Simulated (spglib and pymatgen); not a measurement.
Simulated powder pattern, Cu Kα, λ = 1.54184 Å (kinematic, ideal powder, no thermal factors, no anomalous dispersion; the 14 strongest lines at most, above 1 %, up to 2θ = 90°):

```csv
2θ (°),I/Imax (%)
6.70,30
10.82,42
24.40,36
25.07,22
28.84,69
29.11,25
32.14,27
33.14,100
33.23,31
33.64,64
36.82,51
39.26,63
42.22,27
44.32,23
```

Question: To which candidate does the pattern belong?
(A) Ce5(MgGe)8, C2/m (No. 12), a = 16.3784 Å, b = 4.5894 Å, c = 13.1995 Å, α = γ = 90.00°, β = 92.74°
(B) Ce6Mg23Ge, Fm-3m (No. 225), a = b = c = 14.3139 Å, α = β = γ = 90.00°
(C) Ce6Mg23Si, Fm-3m (No. 225), a = b = c = 14.4703 Å, α = β = γ = 90.00°
(D) Mg2GeSe4, Pnma (No. 62), a = 13.4995 Å, b = 7.8545 Å, c = 6.3380 Å, α = β = γ = 90.00°

Answer: A, Ce5(MgGe)8, C2/m (No. 12), a = 16.3784 Å, b = 4.5894 Å, c = 13.1995 Å, α = γ = 90.00°, β = 92.74°

Other candidates: Ce6Mg23Ge, DFT-relaxed, Materials Project mp-1192839; Ce6Mg23Si, DFT-relaxed, Materials Project mp-1192551; Mg2GeSe4, DFT-relaxed, Materials Project mp-1192564.

Structure: Materials Project mp-1192858, relaxed with DFT. By spglib and pymatgen, symprec 0.01 Å.
